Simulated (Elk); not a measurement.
Elk 10.2.4, DFT, PBE, spin-polarised, all-electron FP-LAPW, Elk's shipped species files: a generated cell (prototype structure at a guessed volume, not a measured phase) of CrW (space group P1 as run), 2 atoms, spin-polarised from a ferromagnetic start, ending non-magnetic. Basis and mesh were picked for this test and aren't claimed converged.

cell: 4.74, 4.74, 4.74 Å; 34.2, 34.2, 34.2°
task: ground state
xctype: 20
spinpol: true
reducebf: 0.5
swidth: 0.004 Hartree
k mesh (ngridk): 10×10×10
maxscl: 100
rgkmax: 7 (default)
empty states an atom (nempty): 4 (default)
epspot (Hartree): 1e-06 (default)
epsengy (Hartree): 0.0001 (default)
k-points after symmetry (for each spin): 1000
largest matrix size: 131
valence states: 58

One run each.

All on 4 threads, 1 BLAS thread. Base settings, kept where nothing else is said: mixtype = 3 (default), mixsdb = 5 (default), broydpm = [0.4, 0.15] (default) (beta0 not set). The settings tried:
- broydpm = [0.1, 0.15]
- mixsdb = 8
- mixsdb = 20
- mixsdb = 3
- mixsdb = 12
- mixtype = 1, beta0 = 0.1
- mixtype = 0, beta0 = 0.3
- mixtype = 0, beta0 = 0.1
- the base settings
- broydpm = [0.05, 0.15]
- mixtype = 1, beta0 = 0.05 (default)
- mixtype = 1, beta0 = 0.01
- mixsdb = 2

### Question
Name the extremes by self-consistent loops: fewest, most, and any that don't converge.

### Answer
Fewest self-consistent loops, with those close behind: mixsdb = 20 (40); the base settings (42); mixsdb = 8 (42). Most among those that reach the base run's result: broydpm = [0.1, 0.15] (72); mixsdb = 2 (70). No convergence: mixtype = 1, beta0 = 0.05 (default) (without self-consistency in 100 loops); mixtype = 1, beta0 = 0.1 (without self-consistency in 100 loops); mixtype = 1, beta0 = 0.01 (without self-consistency in 100 loops); mixtype = 0, beta0 = 0.1 (without self-consistency in 100 loops); mixtype = 0, beta0 = 0.3 (without self-consistency in 100 loops); broydpm = [0.05, 0.15] (without self-consistency in 100 loops).

```csv
setting,self-consistent loops,end
mixsdb = 20,40,converged
the base settings,42,converged
mixsdb = 8,42,converged
mixsdb = 12,45,converged
mixsdb = 3,50,converged
mixsdb = 2,70,converged
"broydpm = [0.1, 0.15]",72,converged
"mixtype = 1, beta0 = 0.05 (default)",100,not converged
"mixtype = 1, beta0 = 0.1",100,not converged
"mixtype = 1, beta0 = 0.01",100,not converged
"mixtype = 0, beta0 = 0.1",100,not converged
"mixtype = 0, beta0 = 0.3",100,not converged
"broydpm = [0.05, 0.15]",100,not converged
```

9 planned settings were not run, for want of time.
